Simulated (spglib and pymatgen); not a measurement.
Rb$_{2}$PtF$_{6}$ structure problem

```cif
data_F6PtRb2
_chemical_formula_sum 'Rb2 Pt1 F6'
_space_group_name_H-M_alt 'P-3m1'
_space_group_IT_number 164
_space_group_name_Hall '-P 3 2"'
_cell_length_a 5.92502
_cell_length_b 5.92502
_cell_length_c 4.76580
_cell_angle_alpha 90.000
_cell_angle_beta 90.000
_cell_angle_gamma 120.000
loop_
_atom_site_label
_atom_site_type_symbol
_atom_site_symmetry_multiplicity
_atom_site_Wyckoff_symbol
_atom_site_fract_x
_atom_site_fract_y
_atom_site_fract_z
_atom_site_occupancy
Rb1 Rb 2 d 0.66667 0.33333 0.28902 1
Pt1 Pt 1 a 0.00000 0.00000 0.00000 1
F1 F 6 i 0.16023 0.32046 0.22278 1
```

Q: Treat the ions as point charges Rb +1, Pt +4, F -1: what are the Madelung potentials and the lattice sum per formula unit?

A: Ewald energy -119.87 eV per Rb2PtF6 (-11566 kJ/mol). Potentials: Rb (2d) -10.07 V, Pt (1a) -36.24 V, F (6i) 12.44 V (zero of potential: the cell average). This is the point-charge term alone, without repulsion, polarisation or covalency.

Structure: Materials Project mp-8192, relaxed with DFT. Analysis: spglib and pymatgen, 0.01 Å.
